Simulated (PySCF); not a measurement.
C4H7FO, SMILES O[C@H]1C[C@@H](F)C1.

Geometry: PBE0-D3(BJ)/def2-SVP. The structure was generated by enumeration; whether it is a known compound was not checked. Other conformers were not sampled.

Calculation: PySCF with TDA-LC-ωPBE/def2-SVPD.

Vertical excitations. 

Question: Estimate the UV-visible absorptions. (The exact figures need the calculation; the answer reports its results.)

Answer: 
```csv
state,energy (eV),λ (nm),f,main pairs
S1,7.46,166,0.008,HOMO→LUMO 82 %
S2,8.81,141,0.015,"HOMO→LUMO+1 58 %, HOMO→LUMO+2 11 %"
S3,9.04,137,0.017,"HOMO−2→LUMO 37 %, HOMO−1→LUMO 29 %, HOMO−3→LUMO 19 %"
S4,9.25,134,0.008,"HOMO→LUMO+4 50 %, HOMO→LUMO+5 11 %, HOMO→LUMO+3 9 %"
S5,9.36,133,0.009,"HOMO−1→LUMO+1 41 %, HOMO→LUMO+2 12 %, HOMO−1→LUMO 9 %, HOMO−2→LUMO 7 %"
S6,9.41,132,0.044,"HOMO→LUMO+2 32 %, HOMO−2→LUMO+1 22 %, HOMO−3→LUMO+1 11 %, HOMO−2→LUMO+4 5 %"
S7,9.61,129,0.007,"HOMO→LUMO+3 47 %, HOMO→LUMO+2 21 %, HOMO→LUMO+6 8 %"
S8,9.76,127,0.036,"HOMO−2→LUMO+1 26 %, HOMO−1→LUMO+4 13 %, HOMO−1→LUMO+1 9 %, HOMO→LUMO+3 7 %"
S9,9.89,125,0.010,"HOMO−1→LUMO+4 27 %, HOMO−1→LUMO 20 %, HOMO−2→LUMO 14 %"
S10,10.11,123,0.000,"HOMO−1→LUMO+4 16 %, HOMO−1→LUMO+5 12 %, HOMO−1→LUMO+1 12 %, HOMO−1→LUMO+3 7 %"
T1,7.10,175,0,HOMO→LUMO 76 %
T2,8.45,147,0,"HOMO→LUMO+1 45 %, HOMO→LUMO+2 9 %, HOMO→LUMO+3 8 %"
T3,8.66,143,0,"HOMO−1→LUMO 28 %, HOMO−2→LUMO 25 %, HOMO−3→LUMO 19 %"
T4,8.85,140,0,"HOMO→LUMO+4 48 %, HOMO→LUMO+5 7 %"
```
Triplets are in the Tamm–Dancoff approximation.
